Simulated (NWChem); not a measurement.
```
            SMILES   formula       geometry optimised at
-  ---------------  --------  --------------------------
A    C1=NC[SiH2]O1  C2H5NOSi  B3LYP/6-31G* (spherical d)
B  [SiH2]1N=C(C)O1  C2H5NOSi  B3LYP/6-31G* (spherical d)
C     O=C1CC(=O)C1    C4H4O2  B3LYP/6-31G* (spherical d)
D   C[Si@@H]1N=CO1  C2H5NOSi  B3LYP/6-31G* (spherical d)
```

### Question
Rank by dipole moment, lowest first, as NWChem gives it at B3LYP/def2-TZVP. Flexible species stand in one conformer each, which need not be the lowest.

### Answer
C (0.00 D), B (0.88 D), A (1.54 D), D (1.92 D)
